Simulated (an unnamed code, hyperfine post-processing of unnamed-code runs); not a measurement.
# 87Rb NMR of paramagnetic RbMnCuS2

How far does Mn shift the 87Rb, 63Cu and 33S resonances of RbMnCuS2 at 320 K?

Method: DFT, PBEsol+U, plane-wave PAW, default files (PAW set soft_2), collinear spin, scalar-relativistic, in the unnamed code.

**1. Starting point**

It takes space group I-4m2 (No. 119, tetragonal). Conventional cell: a = 4.003 Å, b = 4.003 Å, c = 13.723 Å, α = 90.00°, β = 90.00°, γ = 90.00°. Nearest to Rb lie 8 S at 3.49 Å. Nearest to Cu lie 4 S at 2.44 Å. Nearest to Mn lie 4 S at 2.44 Å. S has 2 Cu at 2.44 Å and 2 Mn at 2.44 Å and 4 Rb at 3.49 Å nearest. Nearest to S lie 2 Mn at 2.44 Å and 2 Cu at 2.44 Å and 4 Rb at 3.49 Å. Farther neighbours and most contacts between anions are not listed.

The cell is a computed entry of the Materials Project; it need not be the form that is stable at ambient conditions. The run's cell holds 10 atoms, a multiple of the primitive cell, so that one ion can be reversed against another. The atoms were relaxed beforehand at this level of theory at fixed cell, with all moments parallel.

**2. The ferromagnetic state**

With all Mn moments parallel, the spin density at each nucleus is that of the fully magnetised paramagnet. A Hubbard U holds the open shell closer to the ion than the plain functional does, which changes how much spin reaches the ligands.

Contents of input.yaml:

```yaml
crystal:
  lattice:
    - [0.0, -8.005344, 0.0]
    - [4.002672, 0.0, 0.0]
    - [-2.001336, 2.001336, 6.861324]
  atoms:
    - { symbol: Rb, position: [-6.8e-09, -1.3e-09, -2.5e-09] }
    - { symbol: Rb, position: [0.4999999932, -1.3e-09, -2.5e-09] }
    - { symbol: Cu, position: [0.3750000019, 0.2499999997, 0.4999999994] }
    - { symbol: Cu, position: [0.8750000019, 0.2499999997, 0.4999999994] }
    - { symbol: Mn, position: [0.1250000039, 0.7500000001, 0.5000000001], spin: 5.0 }
    - { symbol: Mn, position: [0.6250000039, 0.7500000001, 0.5000000001], spin: 5.0 }
    - { symbol: S, position: [0.1758329707, 0.3516659415, 0.703331883] }
    - { symbol: S, position: [0.6758329707, 0.3516659415, 0.703331883] }
    - { symbol: S, position: [0.3241670304, 0.64833406, 0.2966681199] }
    - { symbol: S, position: [0.8241670304, 0.64833406, 0.2966681199] }
magnetization:
  spin_polarized: true
kpoints:
  mp_grid: { grid: [3, 6, 6] }
scf:
  lower_state_search: "off"
  occupations: { method: fermi_dirac, width: 0.02 }
hamiltonian:
  xc: pbesol
  hubbard: [{ species: Mn, l: d, u_eff: 5 }]
output:
  efg:
    contact_densities: true
    quadrupole_moments_barn: { Rb: 0.1335, Cu: -0.22, Mn: 0.33, S: -0.0694 }
  forces: false
  write_density: true
  write_potential: true
  elf: true
  volumetric_format: npy
```

Launch:

```console
dft run input.yaml --threads 4 --pin off --max-ram 8192MiB --backend cpu --events-out ev --progress --plain --runs-dir out
```

Numbers of over 12 decimals in the logs are rounded to 6 here.

The program printed:

```text
[a pick of lines, long numbers rounded; other set-up, energy and force rows are left out]
Functional definition: PBEsol
Crystal: 10 atoms, lattice volume = 219.856 Å³
Basis set: ecut = 420 eV, 4313 PW (Γ)
Symmetry: 4 space group operations
Magnetic group: BNS 119.315 (UNI 975), of the structure as read, at distance tolerance 6.0e-5 Å
k-points: 34 of 108 (time reversal used)
Functional: x = pbesol(κ = 0.804, μ = 0.123457), c = pbesol(β = 0.046)
SCF iter   1: F=—  HF=-30895.102676 eV  |F-HF|=—  |Δ(HF+E_count)|=         —  Δρ=4.44e-2 (↑3.16e-2 ↓4.44e-2)  dr2=1.35e1  dr2_m=1.23e-1  M=9.999 μB ∫|m|=10.060 μB  β_m=0.30  ethr=3.10e-3  ⟨swp⟩=8.4  Hψ=20647  notcnv=0  defer=21
preconditioner: auto → Resta (q_TF=auto, 2.431 Å⁻¹)  ε∞=6.1  [insulator: Δε(μ)=0.104 eV  Ē_g=9.522 eV  σ=0.020 eV  W_gap=0.86  n_scr=60 (ndim 8)  ℏωp=21.5 eV  f_vac=0.000  D(μ)=0.49/eV (n_scr^D=0)  ε∞_Penn≈6.1]
SCF iter   2: F=—  HF=-30893.976627 eV  |F-HF|=—  |Δ(HF+E_count)|=    1.13e0  Δρ=1.80e-2 (↑1.80e-2 ↓1.68e-2)  dr2=2.30e0  dr2_m=3.02e-2  M=10.000 μB ∫|m|=10.066 μB  β_m=0.30  ethr=3.10e-3  ⟨swp⟩=3.0  Hψ=11127  notcnv=0  defer=491
SCF iter   3: F=—  HF=-30893.433186 eV  |F-HF|=—  |Δ(HF+E_count)|=   5.43e-1  Δρ=1.16e-2 (↑7.83e-3 ↓1.16e-2)  dr2=1.42e0  dr2_m=4.39e-2  M=10.000 μB ∫|m|=10.079 μB  β_m=0.30  ethr=2.09e-3  ⟨swp⟩=2.1  Hψ=7404  notcnv=0  defer=486
SCF iter   4: F=—  HF=-30893.062382 eV  |F-HF|=—  |Δ(HF+E_count)|=   3.71e-1  Δρ=4.98e-3 (↑4.89e-3 ↓4.98e-3)  dr2=8.56e-2  dr2_m=3.28e-2  M=10.000 μB ∫|m|=10.082 μB  β_m=0.30  ethr=1.29e-3  ⟨swp⟩=3.5  Hψ=9022  notcnv=0  defer=478
SCF iter   5: F=—  HF=-30893.072842 eV  |F-HF|=—  |Δ(HF+E_count)|=   1.05e-2  Δρ=4.10e-3 (↑4.10e-3 ↓3.48e-3)  dr2=6.07e-2  dr2_m=1.58e-2  M=10.000 μB ∫|m|=10.088 μB  β_m=0.49  ethr=7.78e-5  ⟨swp⟩=2.8  Hψ=7063  notcnv=0  defer=485
SCF iter   6: F=—  HF=-30893.088791 eV  |F-HF|=—  |Δ(HF+E_count)|=   1.59e-2  Δρ=2.67e-3 (↑1.70e-3 ↓2.67e-3)  dr2=2.42e-2  dr2_m=5.74e-3  M=10.000 μB ∫|m|=10.096 μB  β_m=0.68  ethr=5.52e-5  ⟨swp⟩=2.7  Hψ=6557  notcnv=0  defer=485
SCF iter   7: F=—  HF=-30893.094374 eV  |F-HF|=—  |Δ(HF+E_count)|=   5.58e-3  Δρ=1.01e-3 (↑1.01e-3 ↓4.43e-4)  dr2=3.67e-3  dr2_m=2.94e-4  M=10.000 μB ∫|m|=10.110 μB  β_m=0.61  ethr=2.20e-5  ⟨swp⟩=3.0  Hψ=7807  notcnv=0  defer=489
SCF iter   8: F=—  HF=-30893.093879 eV  |F-HF|=—  |Δ(HF+E_count)|=   4.95e-4  Δρ=3.31e-4 (↑2.83e-4 ↓3.31e-4)  dr2=8.04e-4  dr2_m=8.59e-6  M=10.000 μB ∫|m|=10.112 μB  β_m=0.81  ethr=3.33e-6  ⟨swp⟩=2.5  Hψ=8258  notcnv=0  defer=489
SCF iter   9: F=—  HF=-30893.094156 eV  |F-HF|=—  |Δ(HF+E_count)|=   2.77e-4  Δρ=1.72e-4 (↑1.58e-4 ↓1.72e-4)  dr2=1.72e-4  dr2_m=2.34e-7  M=10.000 μB ∫|m|=10.112 μB  β_m=0.80  ethr=7.31e-7  ⟨swp⟩=2.0  Hψ=6823  notcnv=0  defer=489
SCF iter  10: F=—  HF=-30893.094133 eV  |F-HF|=—  |Δ(HF+E_count)|=   2.27e-5  Δρ=4.75e-5 (↑2.52e-5 ↓4.75e-5)  dr2=8.68e-6  dr2_m=6.32e-7  M=10.000 μB ∫|m|=10.112 μB  β_m=0.90  ethr=1.56e-7  ⟨swp⟩=2.0  Hψ=5725  notcnv=0  defer=489
SCF iter  11: F=—  HF=-30893.094435 eV  |F-HF|=—  |Δ(HF+E_count)|=   3.01e-4  Δρ=9.45e-6 (↑5.99e-6 ↓9.45e-6)  dr2=4.97e-7  dr2_m=2.17e-8  M=10.000 μB ∫|m|=10.112 μB  β_m=0.93  ethr=7.89e-9  ⟨swp⟩=2.4  Hψ=6445  notcnv=0  defer=489
iter 12 met the thresholds in force, and the SCF goes on: an eigenvalue changes by 0.67 meV, over its tolerance of 0.50 meV (output.eigenvalues, Limitations)
SCF iter  12: F=-30893.094435 eV  HF=-30893.094435 eV  |F-HF|=3.26e-9  |Δ(HF+E_count)|=   2.10e-7  Δρ=3.17e-6 (↑2.24e-6 ↓3.17e-6)  dr2=5.31e-8  dr2_m=8.77e-10  M=10.000 μB ∫|m|=10.112 μB  β_m=0.97  ethr=9.09e-11  ⟨swp⟩=12.2  Hψ=21381  notcnv=0
SCF iter  13: F=-30893.094435 eV  HF=-30893.094435 eV  |F-HF|=2.12e-9  |Δ(HF+E_count)|=   2.09e-8  Δρ=5.77e-7 (↑5.08e-7 ↓5.77e-7)  dr2=3.66e-9  dr2_m=1.37e-11  M=10.000 μB ∫|m|=10.112 μB  ethr=4.83e-11  ⟨swp⟩=1.0  Hψ=11816  notcnv=0
SCF 1 converged in 13 iterations: F = -30893.094435 eV  dr2 = 3.66e-9
SCF converged after 13 iterations
an eigenvalue changed by more than its tolerance at an iteration that met the thresholds in force, so the SCF went on 1 time: the last check found none over its tolerance
Magnetization: 10.0000 μB (60.0000 up, 50.0000 down)
Absolute magnetization: 10.1138 μB (∫|ρ↑−ρ↓|, with the PAW one-centre terms)
Per-site moments (μB) at R_I (Å): [(0.00993861, 1.438088), (0.00993861, 1.438088), (0.076610, 1.006341), (0.076610, 1.006341), (4.283021, 1.006341), (4.283021, 1.006341), (0.046961, 1.006341), (0.046961, 1.006341), (0.046961, 1.006341), (0.046961, 1.006341)]
Free energy (F): -30893.094435 eV
Fermi energy:    8.343132 eV
--- PAW observables at the nuclei: V_zz in 10²¹ V/m², potentials from the cell's mean, atoms counted from 1 ---
  atom   1  Rb V_zz =    -1.460488   η = 0.0000   by run symmetry: allowed   C_q = -4.7145 MHz
            electrostatic potential = -5306.701413 V   contact ρ = 361343.245540 e/Å³   contact ρ_s (e/Å³): all electrons +0.283486, valence +0.282219
  atom   2  Rb V_zz =    -1.460488   η = 0.0000   by run symmetry: allowed   C_q = -4.7145 MHz
            electrostatic potential = -5306.701413 V   contact ρ = 361343.245540 e/Å³   contact ρ_s (e/Å³): all electrons +0.283486, valence +0.282219
  atom   3  Cu V_zz =    -0.396354   η = 0.0000   by run symmetry: allowed   C_q = +2.1084 MHz
            electrostatic potential = -3754.386687 V   contact ρ = 147241.215381 e/Å³   contact ρ_s (e/Å³): all electrons -0.916583, valence -0.619527
  atom   4  Cu V_zz =    -0.396354   η = 0.0000   by run symmetry: allowed   C_q = +2.1084 MHz
            electrostatic potential = -3754.386687 V   contact ρ = 147241.215381 e/Å³   contact ρ_s (e/Å³): all electrons -0.916583, valence -0.619527
  atom   5  Mn V_zz =    +1.536206   η = 0.0000   by run symmetry: allowed   C_q = +12.2579 MHz
            electrostatic potential = -3026.626214 V   contact ρ = 87582.870996 e/Å³   contact ρ_s (e/Å³): all electrons -2.567215, valence +6.924998
  atom   6  Mn V_zz =    +1.536206   η = 0.0000   by run symmetry: allowed   C_q = +12.2579 MHz
            electrostatic potential = -3026.626214 V   contact ρ = 87582.870996 e/Å³   contact ρ_s (e/Å³): all electrons -2.567215, valence +6.924998
  atom   7  S  V_zz =    +2.250996   η = 0.4318   by run symmetry: allowed   C_q = -3.7774 MHz
            electrostatic potential = -1633.553285 V   contact ρ = 19698.927623 e/Å³   contact ρ_s (e/Å³): all electrons +0.310321, valence +0.326954
  atom   8  S  V_zz =    +2.250996   η = 0.4318   by run symmetry: allowed   C_q = -3.7774 MHz
            electrostatic potential = -1633.553285 V   contact ρ = 19698.927623 e/Å³   contact ρ_s (e/Å³): all electrons +0.310321, valence +0.326954
  atom   9  S  V_zz =    +2.250996   η = 0.4318   by run symmetry: allowed   C_q = -3.7774 MHz
            electrostatic potential = -1633.553314 V   contact ρ = 19698.927633 e/Å³   contact ρ_s (e/Å³): all electrons +0.310322, valence +0.326955
  atom  10  S  V_zz =    +2.250996   η = 0.4318   by run symmetry: allowed   C_q = -3.7774 MHz
            electrostatic potential = -1633.553314 V   contact ρ = 19698.927633 e/Å³   contact ρ_s (e/Å³): all electrons +0.310322, valence +0.326955
--- Band table (eV; the first three rows and the last of 68) ---
  k-point 0 ↑: bands = ["-103.6350", "-103.6344", "-73.9527", "-73.9526", "-61.2113", "-61.2111", "-61.2108", "-61.2108", "-61.1321", "-61.1321", "-42.8515", "-42.8513", "-42.8093", "-42.8077", "-42.8077", "-42.8076", "-19.1606", "-19.1316", "-5.5875", "-5.1891", "-5.0400", "-4.9963", "-3.3767", "-3.3045", "-3.1363", "-3.1155", "-3.1155", "-3.0609", "1.2672", "1.4703", "1.4703", "1.5526", "1.5649", "1.6570", "1.7371" [...]
  k-point 1 ↑: bands = ["-103.6350", "-103.6344", "-73.9527", "-73.9526", "-61.2113", "-61.2111", "-61.2108", "-61.2108", "-61.1321", "-61.1321", "-42.8515", "-42.8513", "-42.8093", "-42.8077", "-42.8077", "-42.8076", "-19.1605", "-19.1316", "-5.6092", "-5.1888", "-5.0141", "-4.9967", "-3.3733", "-3.3077", "-3.1393", "-3.1151", "-3.1151", "-3.0609", "1.2869", "1.4666", "1.4666", "1.5526", "1.5651", "1.6202", "1.7371" [...]
  k-point 2 ↑: bands = ["-103.6349", "-103.6344", "-73.9527", "-73.9527", "-61.2113", "-61.2111", "-61.2108", "-61.2108", "-61.1321", "-61.1320", "-42.8515", "-42.8513", "-42.8093", "-42.8077", "-42.8077", "-42.8076", "-19.1604", "-19.1316", "-5.6478", "-5.1888", "-4.9967", "-4.9669", "-3.3733", "-3.3077", "-3.1453", "-3.1144", "-3.1144", "-3.0609", "1.3411", "1.4594", "1.4594", "1.5335", "1.5526", "1.5651", "1.7371" [...]
  k-point 33 ↓: bands = ["-103.5252", "-103.5245", "-69.1631", "-69.1631", "-61.1009", "-61.1009", "-61.1008", "-61.1006", "-61.0371", "-61.0371", "-38.1279", "-38.1278", "-38.1109", "-38.1108", "-38.1101", "-38.1090", "-19.1201", "-19.1065", "-4.8988", "-4.7085", "-4.6948", "-4.5805", "-3.4346", "-3.3911", "-3.3582", "-3.2703", "-3.2285", "-3.1705", "2.7675", "2.8435", "2.9502", "3.0795", "4.2296", "4.2953", "4.3041 [...]
Occupation matrices written to <dir>
```

Wall time 38 s (4 threads of Arm Neoverse V2, shared host); peak memory 1.3 GiB.

The cell holds 10.00 μB on 2 Mn, so S = 2.50. The contact field is B = (2μ₀/3) μB ρ_s, 7.769 T for 1 e/Å³, and A_iso = γB/(2πS) sums over all ions. The valence part leaves out the polarisation of the shells that the files keep in the core (H has none; for Li and Na most or all inner electrons count as valence):

| site | atom | atoms in cell | links to Mn | field (T) | valence part (T) | A_iso (MHz) |
| --- | --- | --- | --- | --- | --- | --- |
| Rb | 1 | 2 | 12 Mn through links of 82° (8) and 144° (8) | 2.20 | 2.19 | 12.3 |
| Cu | 3 | 2 | 4 Mn through links of 71° (8) | -7.12 | -4.81 | -32.2 |
| S | 7 | 4 | bonded to 2 Mn at 2.44 Å | 2.41 | 2.54 | 3.16 |

Spin density in the ab plane at fractional z = 0.500, with atoms of Cu and Mn within 0.2 Å of it.

Ten even steps from '0' (0.0 e/Å³) to '9' (6.8 e/Å³), each cell a mean:
```
0000000000000000000000
0155100000001551000000
0299200000002992000000
0144100000001451000000
0000000000000000000000
0000000000000000000000
0000000000000000000000
0000000000000000000000
0000000000000000000000
0000000000000000000000
0000000000000000000000
```
Columns run along a (8.0 Å), rows up along b (4.0 Å). Atoms in or near the plane, at fractional coordinates: Cu at (0.38, 0.25), Cu at (0.88, 0.25), Mn at (0.13, 0.75), Mn at (0.63, 0.75).

**3. Reversing single moments**

Above the ordering point the moments are not free: their couplings set the Weiss constant, which scales every shift. Reversing one ion measures these couplings, and shows at once how much of each shift that ion sends.

Changes to input.yaml since step 2:

```diff
@@ -10,4 +10,4 @@
     - { symbol: Cu, position: [0.8750000019, 0.2499999997, 0.4999999994] }
-    - { symbol: Mn, position: [0.1250000039, 0.7500000001, 0.5000000001], spin: 5.0 }
-    - { symbol: Mn, position: [0.6250000039, 0.7500000001, 0.5000000001], spin: 5.0 }
+    - { symbol: Mn, position: [0.1250000039, 0.7500000001, 0.5000000001], spin: -4.3 }
+    - { symbol: Mn, position: [0.6250000039, 0.7500000001, 0.5000000001], spin: 4.3 }
     - { symbol: S, position: [0.1758329707, 0.3516659415, 0.703331883] }
@@ -31,5 +31 @@
   forces: false
-  write_density: true
-  write_potential: true
-  elf: true
-  volumetric_format: npy
```

The program printed:

```text
[a pick of lines, long numbers rounded; other set-up, energy and force rows are left out]
[...]
atom   1  Rb V_zz =    -1.474903   η = 0.0067   by run symmetry: allowed   C_q = -4.7610 MHz
[...]
atom   2  Rb V_zz =    -1.474903   η = 0.0067   by run symmetry: allowed   C_q = -4.7610 MHz
[...]
atom   3  Cu V_zz =    -0.514682   η = 0.2607   by run symmetry: allowed   C_q = +2.7379 MHz
[...]
atom   4  Cu V_zz =    -0.514682   η = 0.2607   by run symmetry: allowed   C_q = +2.7379 MHz
[...]
atom   5  Mn V_zz =    +1.515700   η = 0.0780   by run symmetry: allowed   C_q = +12.0943 MHz
[...]
atom   6  Mn V_zz =    +1.515700   η = 0.0780   by run symmetry: allowed   C_q = +12.0943 MHz
[...]
atom   7  S  V_zz =    +2.186859   η = 0.4842   by run symmetry: allowed   C_q = -3.6697 MHz
[...]
atom   8  S  V_zz =    +2.186859   η = 0.4842   by run symmetry: allowed   C_q = -3.6697 MHz
[...]
atom   9  S  V_zz =    +2.249838   η = 0.2405   by run symmetry: allowed   C_q = -3.7754 MHz
[...]
atom  10  S  V_zz =    +2.249838   η = 0.2405   by run symmetry: allowed   C_q = -3.7754 MHz
[...]
Occupation matrices written to <dir>
```

Wall time 20 s (4 threads); peak memory 1.2 GiB.

The parallel state has -30893.0944 eV at zero smearing. Each flip reverses one ion with all its periodic images. It gives an energy and, by half the change of the contact field, the share of that set of ions in each shift at 320 K (ppm; atoms of one site can get unlike shares):

| atom reversed | energy (eV) | change (meV) | Rb | Cu | S |
| --- | --- | --- | --- | --- | --- |
| Mn5 | -30893.1511 | -56.7 | 1690 / 9100 | -17500 / -17400 | 1990 / 5730 / 6080 / 9810 |

In mean-field theory Θ = ΔE (S + 1) / (6 S k_B): Θ = -153 K. Couplings between an ion and its own images are missing, and in this cell images lie no farther than 1.2 times the shortest distance between magnetic ions, so couplings that may matter are lost and this Θ is not relied on. Θ = 0 is used for the shifts.

**4. Cost against result**

Spin transfer to the ligands hangs on how far the functional delocalises the open shell, so other levels show how much the fields depend on it.

Contact fields (T) with all moments parallel; times on 4 threads of Arm Neoverse V2, shared host. B3LYP ran on a 2×4×4 mesh, against 3×6×6 for the first row. Each level takes the cutoff that its files ask for.

| level | moment (μB) | time | Rb | Cu | S |
| --- | --- | --- | --- | --- | --- |
| PBEsol +U Mn 5 eV | 10.00 | 38 s | 2.20 | -7.12 | 2.41 |
| PBEsol +U Mn 3 eV | 10.00 | 28 s | 2.76 | -7.63 | 2.97 |
| r2SCAN | 10.00 | 71 s | 2.81 | -9.56 | 5.83 |
| B3LYP | 10.00 | 2.6 min | 2.29 | -8.49 | 4.44 |

**5. Scaling to the paramagnet**

The shift is δ = B · g μB (S + 1) / (3 k_B (T − Θ)) with g = 2; at 320 K and Θ = 0 K one tesla gives 4898 ppm. The anisotropy is a sum over point dipoles on the Mn ions, scaled alike; on atoms bound to Mn, spin in their own p shell adds an anisotropy that this leaves out.

| site | nucleus | δ_iso (ppm) | with the calculated Θ | reduced anisotropy (ppm) | asymmetry |
| --- | --- | --- | --- | --- | --- |
| Rb | 87Rb | 10800 | 7290 | 1660 | 0.00 |
| Cu | 63Cu | -34900 | -23600 | -4120 | 0.00 |
| S | 33S | 11800 | 7980 | 2900 | 0.70 |

The reduced anisotropy is δ_zz − δ_iso, with zz the principal value farthest from δ_iso. The Weiss constant adds its own doubt: exchange couplings from semilocal functionals with a U can miss even their sign, and a Θ lower by 100 K would lower every shift by 24 %.

87Rb MAS at 7.05 T (98.6 MHz), 20 kHz, 320 K; contact and dipolar shift alone, no orbital or quadrupolar part; lines under 1.5 % of the strongest are left out. NMR lines, with heights relative to the strongest:

| position (ppm) | label | intensity |
| --- | --- | --- |
| 9570.3 | Rb -6 | 3.1 |
| 9773.2 | Rb -5 | 12 |
| 9976.1 | Rb -4 | 53 |
| 10179.0 | Rb -3 | 100 |
| 10381.9 | Rb -2 | 68 |
| 10584.8 | Rb -1 | 45 |
| 10787.7 | Rb centre | 13 |
| 10990.6 | Rb +1 | 36 |
| 11193.5 | Rb +2 | 42 |
| 11396.4 | Rb +3 | 11 |
| 11599.3 | Rb +4 | 30 |
| 11802.2 | Rb +5 | 27 |
| 12005.1 | Rb +6 | 27 |
| 12208.0 | Rb +7 | 16 |
| 12410.9 | Rb +8 | 7.7 |
| 12613.8 | Rb +9 | 2.9 |

**6. A run that failed**

One trial run was spoilt on purpose (an unknown element).

Changes to input.yaml since step 3:

```diff
@@ -6,3 +6,3 @@
   atoms:
-    - { symbol: Rb, position: [-6.8e-09, -1.3e-09, -2.5e-09] }
+    - { symbol: Xx, position: [-6.8e-09, -1.3e-09, -2.5e-09] }
     - { symbol: Rb, position: [0.4999999932, -1.3e-09, -2.5e-09] }
@@ -10,4 +10,4 @@
     - { symbol: Cu, position: [0.8750000019, 0.2499999997, 0.4999999994] }
-    - { symbol: Mn, position: [0.1250000039, 0.7500000001, 0.5000000001], spin: -4.3 }
-    - { symbol: Mn, position: [0.6250000039, 0.7500000001, 0.5000000001], spin: 4.3 }
+    - { symbol: Mn, position: [0.1250000039, 0.7500000001, 0.5000000001], spin: 5.0 }
+    - { symbol: Mn, position: [0.6250000039, 0.7500000001, 0.5000000001], spin: 5.0 }
     - { symbol: S, position: [0.1758329707, 0.3516659415, 0.703331883] }
@@ -23,2 +23,3 @@
   occupations: { method: fermi_dirac, width: 0.02 }
+  max_iter: 50
 hamiltonian:
@@ -30,2 +31,2 @@
     quadrupole_moments_barn: { Rb: 0.1335, Cu: -0.22, Mn: 0.33, S: -0.0694 }
-  forces: false
+  forces: true
```

The program printed:

```text
Error: YAML parse error: error: line 7 column 17: `Xx` is not an element symbol (H … Og, case-exact)
 --> <input>:7:17
  |
5 |     - [-2.001336, 2.001336, 6.861324]
6 |   atoms:
7 |     - { symbol: Xx, position: [-6.8e-09, -1.3e-09, -2.5e-09] }
  |                 ^ `Xx` is not an element symbol (H … Og, case-exact)
8 |     - { symbol: Rb, position: [0.4999999932, -1.3e-09, -2.5e-09] }
9 |     - { symbol: Cu, position: [0.3750000019, 0.2499999997, 0.4999999994] }
  |
```

Wall time 0.02 s (4 threads); peak memory 0.02 GiB.

The program refused it. It gives no fields.

**7. Results**

```json
{"spin of Mn": "2.50", "Weiss constant, mean field (rough, not used)": "-153 K", "87Rb contact shift at 320 K, Θ = 0 K": "10800 ppm", "63Cu contact shift at 320 K, Θ = 0 K": "-34900 ppm", "33S contact shift at 320 K, Θ = 0 K": "11800 ppm"}
```

In words: At 320 K the Mn moments shift 87Rb on Rb by 10800 ppm, 63Cu on Cu by -34900 ppm and 33S on S by 11800 ppm, scaled with a pure Curie law. No measured Weiss constant is at hand, and the one from single flips is too rough to scale with, so the shifts are given for a pure Curie law; each 30 K of Θ would move them by about 9 %. The flip reverses only 2 of the 4 nearest couplings; if all are alike and farther ones are small, Θ would be near -307 K, and at 320 K every shift would be 0.51 times the value at Θ = 0. The calculated Θ of -153 K would multiply them by 0.68. Over the levels shown that keep the moment, the field at Rb runs from 2.20 T (PBEsol +U Mn 5 eV) to 2.81 T (r2SCAN). 1 further run of this session (trial settings, or flips that did not finish) is not shown. All this holds only well above the ordering temperature and the strongest exchange, neither of which is computed. The orbital (chemical) shift and the pseudocontact shift from g anisotropy are not included. For anions bound to the magnetic ion the point-dipole anisotropy lacks the spin in their own p orbitals, and their lines are broad and relax fast. The dipole sum is for a spherical crystallite; bulk susceptibility, which broadens real lines, and quadrupolar couplings are left out.

[Logs are printed without paths, hosts, clocks, repeated set-up lines and the standing remarks that a program may print on its own settings, such as how far it seeks lower states.]

[Hosts, paths, dates, database ids (printed as entryN), source tags and the programs' standing remarks are cut or masked in the printed files.]
